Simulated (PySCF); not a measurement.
Gas-phase reaction: SnH2 + 3 F ⇌ SnF3 + H2

Computed with PySCF and rigid-rotor harmonic-oscillator thermochemistry at 1 bar. † marks an energy on the PBE0/def2-TZVP geometry and frequencies. MP2 and CCSD(T) freeze the core. Open shells (unrestricted): F (multiplicity 2, electronic degeneracy 6), SnF3 (multiplicity 2); the rest are closed-shell singlets. Spin-orbit splitting is ignored; it lowers the true energy and changes the entropy of F. B3LYP is the form with VWN-RPA correlation. Sn: scalar-relativistic def2 core potential, no spin-orbit coupling. SnH2, SnF3: computed as isolated molecules; such fragments, hydroxides, amides, oligomers or adducts are transient or little studied in the gas. MP2 isn't extrapolated to the basis-set limit; its ΔH°(298 K) is -1149.6 kJ in def2-SVP and -1217.4 kJ in def2-TZVPP. CCSD(T) isn't extrapolated to the basis-set limit; its ΔH°(298 K) is -1042.9 kJ in def2-SVP and -1123.8 kJ in def2-TZVPP. The harmonic model lacks anharmonicity and excited electronic states, which grow with temperature; levels with a mode under 35 cm⁻¹ are left out.

ΔH° and ΔS° at 298 K: B3LYP/def2-TZVP† -1146 kJ, -265 J/K; BLYP/def2-TZVP† -1196 kJ, -265 J/K; CCSD(T)/def2-SVP† -1043 kJ, -265 J/K; M06-2X/def2-TZVP† -1211 kJ, -265 J/K; MP2/def2-SVP† -1150 kJ, -265 J/K; MP2/def2-TZVPP† -1217 kJ, -265 J/K.

Task: With the heat capacities included, give log10 K (1 bar) at 500, 600, 800, 1200, 2000 K from B3LYP/def2-TZVP†, BLYP/def2-TZVP†, CCSD(T)/def2-SVP†, M06-2X/def2-TZVP†, MP2/def2-SVP†, MP2/def2-TZVPP†.

Result: 
```csv
T (K),B3LYP/def2-TZVP†,BLYP/def2-TZVP†,CCSD(T)/def2-SVP†,M06-2X/def2-TZVP†,MP2/def2-SVP†,MP2/def2-TZVPP†
500,105.9,111.1,95.1,112.7,106.3,113.4
600,86.0,90.3,77.0,91.6,86.3,92.2
800,61.1,64.3,54.3,65.3,61.3,65.7
1200,36.1,38.3,31.6,38.9,36.3,39.2
2000,16.1,17.4,13.4,17.8,16.2,18.0
```
